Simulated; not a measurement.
H$_{4}$Si$_{2}$, charge +1, quartet, at a GFN2-xTB geometry of the parent state (a state made from the parent by changing its charge; the spin is typed, not shown lowest); MP2/cc-pVTZ.

The input:
Input for the program:
```yaml
crystal:
  periodic: [false, false, false]
  atoms:
    - {symbol: Si, position_ang: [-1.05350949, -0.05323588, -0.30271523]}
    - {symbol: Si, position_ang: [1.05554370, 0.05565741, 0.30727374]}
    - {symbol: H, position_ang: [-1.93205500, 1.09221829, -0.03288854]}
    - {symbol: H, position_ang: [-1.86772464, -1.21039057, 0.09173316]}
    - {symbol: H, position_ang: [1.91897679, -1.10625507, 0.05619987]}
    - {symbol: H, position_ang: [1.85232406, 1.19052591, -0.17886356]}
basis:
  gaussian:
    orbitals: cc-pVTZ
total_charge: 1
magnetization: {spin_polarized: true, initial_magnetization: 3}
correlation: {method: mp2}
```

Task: What does the program print? Leave out banner, timings and long lists.

Result: 
```
Functional definition: HF
711 factors; integrals over basis functions are off by at most 1.0e-3 eV
mean field evaluation 1: about -15772.4340 eV, gradient 9.5e0 eV
mean field evaluation 2: about -15772.4431 eV, gradient 9.5e0 eV
mean field evaluation 4: about -15773.6469 eV, gradient 1.3e0 eV
mean field evaluation 8: about -15773.6976 eV, gradient 2.2e-1 eV
mean field evaluation 16: about -15774.5769 eV, gradient 1.7e0 eV
mean field evaluation 32: about -15774.8161 eV, gradient 1.2e0 eV
mean field -15774.85544495 eV, -579.7152450210 hartree, gradient 2.2e-6 eV, S^2 3.761770; 6 other end points of the search recorded, 0 dependent functions left out
10 core orbitals not correlated
reference -15774.85544495 eV, -579.7152450210 hartree; 7, 4 occupied and 107, 110 virtual orbitals, 711 factors
second order -5.10727302 eV of doubles, -0.00000000 eV of singles
Total energy: -15779.96271797 eV, -579.9029338426 hartree
```
